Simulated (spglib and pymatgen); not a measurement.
Rb3BiCl6 in Fm-3m

```cif
data_Bi4Cl24Rb12
_chemical_formula_sum 'Rb12 Bi4 Cl24'
_space_group_name_H-M_alt 'Fm-3m'
_space_group_IT_number 225
_space_group_name_Hall '-F 4 2 3'
_cell_length_a 11.50362
_cell_length_b 11.50362
_cell_length_c 11.50362
_cell_angle_alpha 90.000
_cell_angle_beta 90.000
_cell_angle_gamma 90.000
loop_
_atom_site_label
_atom_site_type_symbol
_atom_site_symmetry_multiplicity
_atom_site_Wyckoff_symbol
_atom_site_fract_x
_atom_site_fract_y
_atom_site_fract_z
_atom_site_occupancy
Rb1 Rb 8 c 0.25000 0.25000 0.25000 1
Rb2 Rb 4 b 0.50000 0.50000 0.50000 1
Bi1 Bi 4 a 0.00000 0.00000 0.00000 1
Cl1 Cl 24 e 0.00000 0.00000 0.23421 1
```

**Question.** Do the factor-group analysis of the Γ-point phonons.

**Answer.** Point group m-3m, 10 atoms in the primitive cell, 30 modes. Γ = A1g + Eg + T1g + 2T2g + 5T1u + T2u. Acoustic: T1u. IR active: 4T1u. Raman active: A1g + Eg + 2T2g. Silent: T1g + T2u. (Labels as in phonopy's character tables, standard setting.)

Coordinates from mp-1110734 of the Materials Project (computed, not measured). Analysis: spglib and pymatgen, 0.01 Å.
